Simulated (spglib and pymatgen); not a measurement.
**ErAgTe₂: a form to analyse**

```cif
data_Ag2Er2Te4
_chemical_formula_sum 'Er2 Ag2 Te4'
_space_group_name_H-M_alt 'P-421m'
_space_group_IT_number 113
_space_group_name_Hall 'P -4 2ab'
_cell_length_a 7.11318
_cell_length_b 7.11318
_cell_length_c 4.62399
_cell_angle_alpha 90.000
_cell_angle_beta 90.000
_cell_angle_gamma 90.000
loop_
_atom_site_label
_atom_site_type_symbol
_atom_site_symmetry_multiplicity
_atom_site_Wyckoff_symbol
_atom_site_fract_x
_atom_site_fract_y
_atom_site_fract_z
_atom_site_occupancy
Er1 Er 2 c 0.00000 0.50000 0.20239 1
Ag1 Ag 2 a 0.00000 0.00000 0.00000 1
Te1 Te 4 e 0.29805 0.20195 0.28488 1
```

Question: Compute the powder pattern for Cu Kα1 radiation (λ = 1.54056 Å).

Answer: Simulated powder pattern, Cu Kα1, λ = 1.54056 Å (kinematic, ideal powder, no thermal factors, no anomalous dispersion; the 30 strongest lines at most, above 1 %, up to 2θ = 90°):

```
2θ (°)  d (Å)  I/Imax (%)          hkl
------  -----  ----------  -----------
17.62   5.030          13        (110)
19.18   4.624          12        (001)
22.92   3.877          20        (101)
26.16   3.404         100        (111)
28.03   3.181          28        (210)
31.71   2.819          49        (201)
34.18   2.621          92        (211)
35.67   2.515          84        (220)
38.92   2.312          10        (002)
40.81   2.209          13        (221)
41.01   2.199         9.1        (102)
42.83   2.110          62        (301)
43.02   2.101          41        (112)
44.77   2.023          20        (311)
46.83   1.938         9.1        (202)
48.64   1.870          13        (212)
51.34   1.778          20        (400)
53.04   1.725          13        (410)
56.92   1.616         9.2        (411)
57.08   1.612          19        (312)
57.93   1.591         8.9        (420)
61.61   1.504          16        (421)
61.76   1.501          11        (322)
63.03   1.474          13        (113)
67.71   1.383          13        (412)
69.01   1.360          14  (431)+(501)
69.15   1.357          18        (332)
74.58   1.271          17        (313)
74.67   1.270          25        (521)
80.32   1.194          16        (512)
```

Structure: Materials Project mp-12902, relaxed with DFT. By spglib and pymatgen, symprec 0.01 Å.
